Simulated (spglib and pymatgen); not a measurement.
**ErCu4Pd in F-43m**

```cif
data_Cu16Er4Pd4
_chemical_formula_sum 'Er4 Cu16 Pd4'
_space_group_name_H-M_alt 'F-43m'
_space_group_IT_number 216
_space_group_name_Hall 'F -4 2 3'
_cell_length_a 6.96309
_cell_length_b 6.96309
_cell_length_c 6.96309
_cell_angle_alpha 90.000
_cell_angle_beta 90.000
_cell_angle_gamma 90.000
loop_
_atom_site_label
_atom_site_type_symbol
_atom_site_symmetry_multiplicity
_atom_site_Wyckoff_symbol
_atom_site_fract_x
_atom_site_fract_y
_atom_site_fract_z
_atom_site_occupancy
Er1 Er 4 a 0.00000 0.00000 0.00000 1
Cu1 Cu 16 e 0.62417 0.62417 0.62417 1
Pd1 Pd 4 c 0.25000 0.25000 0.25000 1
```

Problem. How many optical modes are there at Γ, of which symmetry, and which show in IR and Raman spectra?

Solution. Point group -43m, 6 atoms in the primitive cell, 18 modes. Γ = A1 + E + T1 + 4T2. Acoustic: T2. IR active: 3T2. Raman active: A1 + E + 3T2. Silent: T1. (Labels as in phonopy's character tables, standard setting.)

Problem. State what symmetry allows for the dielectric, piezoelectric and elastic tensors.

Solution. 
| Item | Value |
|---|---|
| Point group | -43m |
| Centre of inversion | no |
| Chiral (Sohncke) group | no |
| Spontaneous polarisation | forbidden |
| Dielectric tensor | 1 independent; non-zero ε11, ε22, ε33 |
| Piezoelectric tensor | 1 independent; non-zero d14, d25, d36 |
| Elastic tensor | 3 independent; non-zero C11, C12, C13, C22, C23, C33, C44, C55, C66 |

(Cartesian frame: a along x, b in the xy plane; Voigt indices.)

The structure is the DFT-relaxed one (GGA, GGA+U or r2SCAN) of Materials Project entry mp-1077518. (spglib and pymatgen; tolerance 0.01 Å.)
